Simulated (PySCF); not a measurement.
Gas-phase reaction: C₄H₁₀ (n-butane) + C₄H₆ (butadiene) = 2 C₄H₈ (isobutene)

Energies from PySCF, thermal terms from the rigid-rotor harmonic-oscillator model, ideal gas at 1 bar. The comparison is the NASA 1993 polynomial table, which mixes measured and estimated data. † marks an energy on the PBE0/def2-TZVP geometry and frequencies; other levels use their own. MP2 freezes the core. 6-31G* has spherical d functions here. All species are closed-shell singlets. B3LYP is the form with VWN-RPA correlation. MP2 isn't extrapolated to the basis-set limit.

```
level               ΔH°(298 K), kJ
------------------  --------------
table                        -18.4
B3LYP/6-31G*                 -14.1
HF/6-31G*                        …
MP2/def2-SVP†                    …
PBE/def2-TZVP†               -16.5
PBE0/def2-SVP†                   …
ωB97X-V/def2-TZVP†           -21.1
```

**Question.** Complete the blanks.

**Answer.** 
- HF/6-31G*, ΔH°(298 K), kJ: -11.5
- MP2/def2-SVP†, ΔH°(298 K), kJ: -17.9
- PBE0/def2-SVP†, ΔH°(298 K), kJ: -16.1
